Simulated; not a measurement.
Input and output of a self-consistent single point for TePt (P1, 8 atoms in the cell) (unnamed code).

Computed with PBE (plane waves, PAW; the unnamed code).

The change in words: lattice scaled by 1.03; basis.ecutwfc: 420 eV → 250 eV. Reference geometry:
```
CELL_PARAMETERS angstrom
      5.25990     0.00000     0.00000
      0.00000     5.25990     0.00000
      0.00000     0.00000     5.25990
ATOMIC_POSITIONS crystal
  Pt 0.13560 0.14335 0.13501
  Pt 0.63917 0.35828 0.86425
  Pt 0.86077 0.63665 0.36293
  Pt 0.36117 0.86163 0.63584
  Te 0.84547 0.84657 0.84582
  Te 0.33764 0.65921 0.15856
  Te 0.16189 0.34351 0.65471
  Te 0.65829 0.15079 0.34289
```

Reference input (self-consistent single point, DFT, PBE, plane waves, default PAW files): basis.ecutwfc = 420 eV; kpoints.mp_grid.grid = 4 4 4; hamiltonian.xc = pbe; hamiltonian.pseudopotentials = {kind: paw} (the program's default PAW files); scf.occupations.method = fermi_dirac; scf.occupations.width = 0.1 eV. This run's input differs from it in these lines:

Input for the unnamed code:
```diff
@@ -3,5 +3,5 @@
   lattice:
-    - [5.259898, 0.000000, 0.000000]
-    - [0.000000, 5.259898, 0.000000]
-    - [0.000000, 0.000000, 5.259898]
+    - [5.417695, 0.000000, 0.000000]
+    - [0.000000, 5.417695, 0.000000]
+    - [0.000000, 0.000000, 5.417695]
   atoms:
@@ -16,3 +16,3 @@
 basis:
-  ecutwfc: 420.0
+  ecutwfc: 250.0
 kpoints:
```

Log, with long lists cut:

```
SCF iter   1: F=—  HF=-78000.251698 eV  |F-HF|=—  |Δ(HF+E_count)|=         —  Δρ=2.95e-2  dr2=6.76e-1  ethr=1.77e-3  ⟨swp⟩=5.5  Hψ=10240  notcnv=0  defer=38
all-band conjugate gradients solve this SCF's bands
preconditioner: auto → Kerker (q_TF=auto, 2.658 Å⁻¹)
SCF iter   2: F=—  HF=-78000.039274 eV  |F-HF|=—  |Δ(HF+E_count)|=   2.12e-1  Δρ=1.41e-2  dr2=1.28e-1  ethr=4.97e-4  ⟨swp⟩=3.0  Hψ=6042  notcnv=0  defer=108
   [... lines left out ...]
SCF iter   4: F=—  HF=-78000.010054 eV  |F-HF|=—  |Δ(HF+E_count)|=   2.06e-4  Δρ=2.82e-4  dr2=2.16e-4  ethr=3.38e-6  ⟨swp⟩=2.0  Hψ=5006  notcnv=0  defer=108
SCF iter   5: F=—  HF=-78000.009993 eV  |F-HF|=—  |Δ(HF+E_count)|=   6.07e-5  Δρ=1.16e-4  dr2=4.11e-5  ethr=1.59e-7  ⟨swp⟩=2.2  Hψ=4233  notcnv=0  defer=108
SCF iter   6: F=—  HF=-78000.009878 eV  |F-HF|=—  |Δ(HF+E_count)|=   1.15e-4  Δρ=2.30e-5  dr2=1.16e-6  ethr=3.02e-8  ⟨swp⟩=2.0  Hψ=3867  notcnv=0  defer=108
SCF iter   7: F=-78000.009878 eV  HF=-78000.009879 eV  |F-HF|=7.65e-9  |Δ(HF+E_count)|=   9.58e-8  Δρ=5.92e-6  dr2=7.16e-8  ethr=7.35e-11  ⟨swp⟩=8.7  Hψ=11667  notcnv=0
SCF 1 converged in 7 iterations: F = -78000.009878 eV  dr2 = 7.16e-8
Free energy (F): -78000.009878 eV
Internal energy: -77999.825380 eV  (E = F + TS)
E sigma→0 (E₀):  -77999.917629 eV
Entropy (-TS):   -0.184498 eV (-23.062 meV/atom)
Fermi energy:    17.853857 eV
--- Forces (eV/Å), atoms counted from 1 ---
  atom   1  Pt     0.60005519     0.66316858     0.52406360
  atom   2  Pt     0.54276147    -0.47896450    -0.49699865
  atom   3  Pt    -0.63927401     0.48568444    -0.51019384
  atom   4  Pt    -0.53205069    -0.62497641     0.59068067
  atom   5  Te    -0.34679322    -0.40541581    -0.34007722
  atom   6  Te    -0.13636731     0.19918762     0.17477801
  atom   7  Te     0.25027367    -0.21309896     0.27961977
  atom   8  Te     0.26139512     0.37441550    -0.22187302
--- Stress (GPa, compression-positive) ---
        9.567825       0.318107       0.044249
        0.318107       9.413644      -0.110708
        0.044249      -0.110708       9.813284
  P = ⅓ Tr σ = 9.5983 GPa (95.983 kbar)
  The stress holds the Pulay correction. Without it, at fixed plane waves, as pw.x and ABINIT print it: P = -59.2621 GPa
```

The run converged in 7 iterations. Against the reference run the free energy goes up by 979 meV/atom, the pressure goes from 26.74 to 9.60 GPa and the largest force goes from 1.501 to 1.037 eV/Å.

The starting cell was generated: these elements placed on a structure prototype, without a prior relaxation; it need not be a known phase or ordering of this composition. Its atoms were displaced at random. For this run, on top of that: lattice scaled by 1.03. Spin polarisation is off. Forces in this geometry exceed 1 eV/Å. The unnamed code's pressure includes its estimate of the finite-basis (Pulay) stress. Without the estimate this run gives -59.26 GPa. The cutoff lies below the one recommended for these files.
